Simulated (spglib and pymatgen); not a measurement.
# Na3CrO4 in Pnma

Space group Pnma (No. 62); a = 12.097 Å, b = 7.101 Å, c = 5.465 Å, α = 90.00°, β = 90.00°, γ = 90.00°

```
atom  site  symmetry       x       y       z
----  ----  --------  ------  ------  ------
Na      8d         1  0.3367  0.0051  0.2871
Na      4c       .m.  0.0744  0.7500  0.2273
Cr      4c       .m.  0.0903  0.2500  0.2995
O       4c       .m.  0.0959  0.2500  0.6106
O       8d         1  0.1542  0.0480  0.2043
O       4c       .m.  0.4564  0.2500  0.3003
```

The cell is strained by +2 % along [100]; perpendicular directions and fractional coordinates are kept.

**Question.** What space group results, and how do the sites split?

**Answer.** Orthorhombic, point group mmm (order 8, from 8), Pearson symbol oP32. (No energy is implied.) Sites in one of the equivalent settings:

Space group Pnma (No. 62); a = 12.339 Å, b = 7.101 Å, c = 5.465 Å, α = 90.00°, β = 90.00°, γ = 90.00°

```
atom  site  symmetry       x       y       z
----  ----  --------  ------  ------  ------
Na      8d         1  0.3367  0.0051  0.2871
Na      4c       .m.  0.0744  0.7500  0.2273
Cr      4c       .m.  0.0903  0.2500  0.2995
O       4c       .m.  0.0959  0.2500  0.6106
O       8d         1  0.1542  0.0480  0.2043
O       4c       .m.  0.4564  0.2500  0.3003
```

Coordinates from mp-1210429 of the Materials Project (computed, not measured). Analysis: spglib and pymatgen, 0.01 Å.
